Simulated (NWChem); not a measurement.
Two isomers of C₂H₂ClFOSi, each optimised at PBE-D3(BJ)/def2-SVP with NWChem. Flexible species stand in one conformer each, which need not be the lowest. 

A: FC1=CO[Si@H]1Cl
B: C#C[Si@@](O)(F)Cl

Q: Which is lower in energy, by how much, and how do their other properties compare?

A: B is lower by 48.0 kcal/mol in electronic energy; with zero-point energies, B − A = -48.1 kcal/mol.
|  | A | B |
|---|---|---|
| highest occupied level (eV) | -5.55 | -7.37 |
| orbital gap (eV) | 4.06 | 5.91 |
| dipole (D) | 0.85 | 1.07 |
| highest harmonic frequency (cm⁻¹) | 3125 | 3766 |
| zero-point energy (kcal/mol) | 23.7 | 23.5 |
